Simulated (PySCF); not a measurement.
Gas-phase reaction: 2 Al(OH)3 + 2 NH2OH ⇌ 2 AlO + 6 H2O + N2

Method: PySCF energies plus ideal-gas RRHO corrections (1 bar). † marks an energy on the PBE0/def2-TZVP geometry and frequencies; other levels use their own. 6-31G* has spherical d functions here. Open shells (unrestricted): AlO (multiplicity 2); the rest are closed-shell singlets. B3LYP is the form with VWN-RPA correlation. Al(OH)3: computed as isolated molecules; such fragments, hydroxides, amides, oligomers or adducts are transient or little studied in the gas.

PBE/def2-TZVP† gives ΔH°(298 K) = 727 kJ.

### Question
What do PBE0/def2-QZVP†, LDA/def2-TZVP†, B3LYP/6-31G* give?

### Answer
PBE0/def2-QZVP†: 784 kJ; LDA/def2-TZVP†: 921 kJ; B3LYP/6-31G*: 801 kJ. For scale, ΔH°(298 K) is 727 kJ at this level, 816 kJ at ωB97M-V/def2-TZVP†, and runs from 664 to 1159 kJ over the 14 levels computed.
